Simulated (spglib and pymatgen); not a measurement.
Space group P2₁/c (No. 14); a = 11.4260 Å, b = 7.4100 Å, c = 11.9350 Å, α = γ = 90.00°, β = 108.96°

```csv
atom,site,symmetry,x,y,z
Na,4e,1,0.4031,0.3886,0.1203
Sb,4e,1,0.1320,0.6607,0.3209
P,4e,1,0.2440,0.9000,0.1653
P,4e,1,0.2462,0.1216,0.2959
S,4e,1,0.8228,0.4906,0.0848
S,4e,1,0.6579,0.1964,0.2244
S,4e,1,0.1243,0.3065,0.1959
S,4e,1,0.4200,0.2100,0.3661
S,4e,1,0.3125,0.9942,0.0433
S,4e,1,0.0642,0.8087,0.1100
```

Q: Expand the sites to the full conventional cell.

A: 40 atoms, in fractional coordinates:

```csv
atom,x,y,z
Na,0.4031,0.1114,0.6203
Na,0.4031,0.3886,0.1203
Na,0.5969,0.6114,0.8797
Na,0.5969,0.8886,0.3797
Sb,0.1320,0.6607,0.3209
Sb,0.1320,0.8393,0.8209
Sb,0.8680,0.1607,0.1791
Sb,0.8680,0.3393,0.6791
P,0.2440,0.6000,0.6653
P,0.2440,0.9000,0.1653
P,0.7560,0.1000,0.8347
P,0.7560,0.4000,0.3347
P,0.2462,0.1216,0.2959
P,0.2462,0.3784,0.7959
P,0.7538,0.6216,0.2041
P,0.7538,0.8784,0.7041
S,0.1772,0.5094,0.9152
S,0.1772,0.9906,0.4152
S,0.8228,0.0094,0.5848
S,0.8228,0.4906,0.0848
S,0.3421,0.6964,0.2756
S,0.3421,0.8036,0.7756
S,0.6579,0.1964,0.2244
S,0.6579,0.3036,0.7244
S,0.1243,0.1935,0.6959
S,0.1243,0.3065,0.1959
S,0.8757,0.6935,0.8041
S,0.8757,0.8065,0.3041
S,0.4200,0.2100,0.3661
S,0.4200,0.2900,0.8661
S,0.5800,0.7100,0.1339
S,0.5800,0.7900,0.6339
S,0.3125,0.5058,0.5433
S,0.3125,0.9942,0.0433
S,0.6875,0.0058,0.9567
S,0.6875,0.4942,0.4567
S,0.0642,0.6913,0.6100
S,0.0642,0.8087,0.1100
S,0.9358,0.1913,0.8900
S,0.9358,0.3087,0.3900
```

Structure: Materials Project mp-554384, relaxed with DFT. Analysis: spglib and pymatgen, 0.01 Å.
